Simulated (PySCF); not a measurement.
Gas-phase reaction: 6 GaH(CH₃)₂ ⇌ 3 Ga₂H₆ + 4 C₃H₆ (cyclic)

Method: PySCF energies plus ideal-gas RRHO corrections (1 bar). † marks an energy on the PBE0/def2-TZVP geometry and frequencies; other levels use their own. MP2 and CCSD(T) freeze the core. All species are closed-shell singlets. B3LYP is the form with VWN-RPA correlation. Ga: all electrons, no relativistic terms. Methyl groups turn as free rotors in GaH(CH₃)₂. GaH(CH₃)₂, Ga₂H₆: computed as isolated molecules; such fragments, hydroxides, amides, oligomers or adducts are transient or little studied in the gas. MP2 isn't extrapolated to the basis-set limit; its ΔH°(298 K) is 466.1 kJ in def2-SVP and 549.1 kJ in def2-TZVPP. CCSD(T) isn't extrapolated to the basis-set limit; its ΔH°(298 K) is 425.4 kJ in def2-SVP and 517.6 kJ in def2-TZVPP. The harmonic model lacks anharmonicity and excited electronic states, which grow with temperature; levels with a mode under 35 cm⁻¹ are left out.

```json
[
 {"level": "B3LYP/def2-TZVP†", "ΔE electronic, kJ": "555", "ΔH°(298 K), kJ": "524", "ΔS°(298 K), J/K": "-80", "ΔG°(600 K), kJ": "575"},
 {"level": "BLYP/def2-TZVP†", "ΔE electronic, kJ": "567", "ΔH°(298 K), kJ": "536", "ΔS°(298 K), J/K": "-80", "ΔG°(600 K), kJ": "587"},
 {"level": "CCSD(T)/def2-TZVPP†", "ΔE electronic, kJ": "549", "ΔH°(298 K), kJ": "518", "ΔS°(298 K), J/K": "-80", "ΔG°(600 K), kJ": "569"},
 {"level": "HF/def2-TZVP†", "ΔE electronic, kJ": "544", "ΔH°(298 K), kJ": "513", "ΔS°(298 K), J/K": "-80", "ΔG°(600 K), kJ": "564"},
 {"level": "MP2/def2-TZVPP†", "ΔE electronic, kJ": "580", "ΔH°(298 K), kJ": "549", "ΔS°(298 K), J/K": "-80", "ΔG°(600 K), kJ": "600"},
 {"level": "PBE/def2-SVP", "ΔE electronic, kJ": "444", "ΔH°(298 K), kJ": "409", "ΔS°(298 K), J/K": "-82", "ΔG°(600 K), kJ": "461"},
 {"level": "PBE0/def2-QZVP†", "ΔE electronic, kJ": "509", "ΔH°(298 K), kJ": "478", "ΔS°(298 K), J/K": "-80", "ΔG°(600 K), kJ": "529"},
 {"level": "PBE0/def2-SVP†", "ΔE electronic, kJ": "455", "ΔH°(298 K), kJ": "424", "ΔS°(298 K), J/K": "-80", "ΔG°(600 K), kJ": "475"},
 {"level": "r2SCAN/def2-TZVP†", "ΔE electronic, kJ": "503", "ΔH°(298 K), kJ": "472", "ΔS°(298 K), J/K": "-80", "ΔG°(600 K), kJ": "523"}
]
```
ΔH° is lowest at PBE/def2-SVP and highest at MP2/def2-TZVPP†. No reference value is set beside these.
